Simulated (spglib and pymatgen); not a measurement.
# SmAgGe in P-62m

Space group P-62m (No. 189); a = b = 7.2351 Å, c = 4.2800 Å, α = β = 90.00°, γ = 120.00°

```csv
atom,site,symmetry,x,y,z
Sm,3f,m2m,0.0000,0.5860,0.0000
Ag,3g,m2m,0.7512,0.7512,0.5000
Ge,2d,-6..,0.3333,0.6667,0.5000
Ge,1a,-62m,0.0000,0.0000,0.0000
```

Q: Generate every atomic position in the conventional cell.

A: 9 atoms, in fractional coordinates:

```
atom       x       y       z
----  ------  ------  ------
Sm    0.0000  0.5860  0.0000
Sm    0.4140  0.4140  0.0000
Sm    0.5860  0.0000  0.0000
Ag    0.0000  0.2488  0.5000
Ag    0.2488  0.0000  0.5000
Ag    0.7512  0.7512  0.5000
Ge    0.3333  0.6667  0.5000
Ge    0.6667  0.3333  0.5000
Ge    0.0000  0.0000  0.0000
```

The structure is the DFT-relaxed one (GGA, GGA+U or r2SCAN) of Materials Project entry mp-1206436. Analysis: spglib and pymatgen, 0.01 Å.
